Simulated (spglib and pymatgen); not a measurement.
**NaGdTiO4 in P4/nmm**

```cif
data_Gd2Na2O8Ti2
_chemical_formula_sum 'Na2 Gd2 Ti2 O8'
_space_group_name_H-M_alt 'P4/nmm :1'
_space_group_IT_number 129
_space_group_name_Hall 'P 4ab 2ab -1ab'
_cell_length_a 3.74192
_cell_length_b 3.74192
_cell_length_c 12.91216
_cell_angle_alpha 90.000
_cell_angle_beta 90.000
_cell_angle_gamma 90.000
loop_
_space_group_symop_operation_xyz
  'x, y, z'
  '-y+1/2, x+1/2, z'
  '-x, -y, z'
  'y+1/2, -x+1/2, z'
  'x+1/2, -y+1/2, -z'
  '-y, -x, -z'
  '-x+1/2, y+1/2, -z'
  'y, x, -z'
  '-x+1/2, -y+1/2, -z'
  'y, -x, -z'
  'x+1/2, y+1/2, -z'
  '-y, x, -z'
  '-x, y, z'
  'y+1/2, x+1/2, z'
  'x, -y, z'
  '-y+1/2, -x+1/2, z'
loop_
_atom_site_label
_atom_site_type_symbol
_atom_site_symmetry_multiplicity
_atom_site_Wyckoff_symbol
_atom_site_fract_x
_atom_site_fract_y
_atom_site_fract_z
_atom_site_occupancy
Na1 Na 2 c 0.00000 0.50000 0.41680 1
Gd1 Gd 2 c 0.00000 0.50000 0.10575 1
Ti1 Ti 2 c 0.50000 0.00000 0.26648 1
O1 O 2 c 0.50000 0.00000 0.06642 1
O2 O 2 c 0.50000 0.00000 0.40358 1
O3 O 4 f 0.00000 0.00000 0.22828 1
```

Question: Describe the stacking of atomic layers parallel to (001) and the surface mesh of an ideal cut.

Answer: Surface mesh 3.742 Å × 3.742 Å, angle 90.0°, area 14.00 Å². The stacking repeats (up to a lateral shift) every 12.912 Å. Layers (atoms within 0.1 Å grouped), per mesh:

```tsv
layer	height (Å)	atoms	formal charge	gap to next (Å)
1	0.00	Na	+1	0.17
2	0.17	O	-2	1.77
3	1.94	Ti	+4	0.49
4	2.43	O2	-4	1.58
5	4.02	Gd	+3	0.51
6	4.52	O	-2	1.72
7	6.24	O	-2	0.51
8	6.75	Gd	+3	1.58
9	8.33	O2	-4	0.49
10	8.82	Ti	+4	1.77
11	10.59	O	-2	0.17
12	10.76	Na	+1	2.15
```

With formal charges Na +1, Gd +3, Ti +4, O -2: the layers are charged, but a repeat unit that starts at layer 1 has no dipole, Tasker type II (non-polar for that cut).

The structure is the DFT-relaxed one (GGA, GGA+U or r2SCAN) of Materials Project entry mp-15275. Worked out with spglib and pymatgen to 0.01 Å.
